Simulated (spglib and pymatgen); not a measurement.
Al structure problem

The cell below is in an arbitrary setting: basis, origin, orientation and order of atoms are not standard.

```xyz
4
Lattice="-0.5923 -2.2899 -1.5485 2.6503 0.4781 0.8599 0.4274 -6.5826 6.9901" Properties=species:S:1:pos:R:3 pbc="T T T"
Al     0.2679    -4.9582     2.0466
Al     1.4297    -6.5954     4.0234
Al     2.1029    -6.8655     6.7459
Al     1.7564    -2.8428     0.9297
```

Question: Reduce this cell to its standard setting and name the space group.

Answer: Hexagonal, point group 6/mmm, Pearson symbol hP4; the primitive cell holds 4 atoms. Sites, in one of the equivalent choices of origin:

Space group P6₃/mmc (No. 194); a = b = 2.8271 Å, c = 9.1860 Å, α = β = 90.00°, γ = 120.00°

```csv
atom,site,symmetry,x,y,z
Al,2a,-3m.,0.0000,0.0000,0.0000
Al,2c,-6m2,0.3333,0.6667,0.2500
```

The structure is the DFT-relaxed one (GGA, GGA+U or r2SCAN) of Materials Project entry mp-1183144. Analysis: spglib and pymatgen, 0.01 Å.
